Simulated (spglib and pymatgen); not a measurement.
# CsGd(MoO4)2 structure problem

An unreduced description of a crystal follows.

```cif
data_Cs2Gd2Mo4O16
_chemical_formula_sum 'Cs2 Gd2 Mo4 O16'
_space_group_name_H-M_alt 'P 1'
_space_group_IT_number 1
_cell_length_a 9.76237
_cell_length_b 11.04028
_cell_length_c 8.24604
_cell_angle_alpha 87.881
_cell_angle_beta 87.603
_cell_angle_gamma 27.841
loop_
_space_group_symop_operation_xyz
  'x, y, z'
loop_
_atom_site_label
_atom_site_type_symbol
_atom_site_fract_x
_atom_site_fract_y
_atom_site_fract_z
_atom_site_occupancy
Cs1 Cs 0.12385 0.39794 0.68097 1
Cs2 Cs 0.09387 0.42792 0.18097 1
Gd1 Gd 0.61187 0.40992 0.18097 1
Gd2 Gd 0.60585 0.41594 0.68097 1
Mo1 Mo 0.89348 0.93557 0.44367 1
Mo2 Mo 0.27896 0.93557 0.91827 1
Mo3 Mo 0.93876 0.89029 0.94367 1
Mo4 Mo 0.32424 0.89029 0.41827 1
O1 O 0.04687 0.16458 0.08470 1
O2 O 0.79509 0.16118 0.93928 1
O3 O 0.17085 0.66128 0.77724 1
O4 O 0.63733 0.02707 0.95607 1
O5 O 0.06515 0.13542 0.73903 1
O6 O 0.29159 0.66468 0.43928 1
O7 O 0.42263 0.66468 0.92266 1
O8 O 0.70759 0.13542 0.62291 1
O9 O 0.15257 0.69044 0.12291 1
O10 O 0.92613 0.16118 0.42266 1
O11 O 0.35211 0.02707 0.40587 1
O12 O 0.66755 0.16458 0.27724 1
O13 O 0.58039 0.79879 0.90587 1
O14 O 0.86561 0.79879 0.45607 1
O15 O 0.55017 0.66128 0.58470 1
O16 O 0.51013 0.69044 0.23903 1
```

Question: What is the symmetry of this crystal? Give space group, standard cell and sites.

Answer: Monoclinic, point group 2/m, Pearson symbol mP24; the primitive cell holds 24 atoms. Sites, in one of the equivalent choices of origin:

Space group P2/c (No. 13); a = 9.762 Å, b = 5.156 Å, c = 8.246 Å, α = 90.00°, β = 92.40°, γ = 90.00°

```
atom  site  symmetry       x       y       z
----  ----  --------  ------  ------  ------
Cs      2f         2  0.5000  0.0150  0.2500
Gd      2e         2  0.0000  0.0030  0.7500
Mo      4g         1  0.1927  0.4774  0.0127
O       4g         1  0.0655  0.7482  0.0083
O       4g         1  0.1897  0.2483  0.8463
O       4g         1  0.3574  0.6141  0.0251
O       4g         1  0.1788  0.2775  0.1919
```

Coordinates from mp-1191993 of the Materials Project (computed, not measured). By spglib and pymatgen, symprec 0.01 Å.
